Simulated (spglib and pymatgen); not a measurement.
# TbIn₂Ni₉ in P4/mbm

```cif
data_In4Ni18Tb2
_chemical_formula_sum 'Tb2 In4 Ni18'
_space_group_name_H-M_alt 'P4/mbm'
_space_group_IT_number 127
_space_group_name_Hall '-P 4 2ab'
_cell_length_a 8.20793
_cell_length_b 8.20793
_cell_length_c 4.79092
_cell_angle_alpha 90.000
_cell_angle_beta 90.000
_cell_angle_gamma 90.000
loop_
_atom_site_label
_atom_site_type_symbol
_atom_site_symmetry_multiplicity
_atom_site_Wyckoff_symbol
_atom_site_fract_x
_atom_site_fract_y
_atom_site_fract_z
_atom_site_occupancy
Tb1 Tb 2 a 0.00000 0.00000 0.00000 1
In1 In 4 g 0.37508 0.12492 0.00000 1
Ni1 Ni 2 c 0.00000 0.50000 0.50000 1
Ni2 Ni 8 j 0.20589 0.06370 0.50000 1
Ni3 Ni 8 k 0.17641 0.32359 0.24791 1
```

Q: What layers does a cut along (001) meet, and what is the surface unit cell?

A: Surface mesh 8.208 Å × 8.208 Å, angle 90.0°, area 67.37 Å². The stacking repeats (up to a lateral shift) every 4.791 Å. Layers (atoms within 0.1 Å grouped), per mesh:

```tsv
layer	height (Å)	atoms	gap to next (Å)
1	0.00	Ni4	1.19
2	1.19	In4 Tb2	1.19
3	2.38	Ni4	1.21
4	3.58	Ni10	1.21
```

The structure is the DFT-relaxed one (GGA, GGA+U or r2SCAN) of Materials Project entry mp-1191278. Worked out with spglib and pymatgen to 0.01 Å.
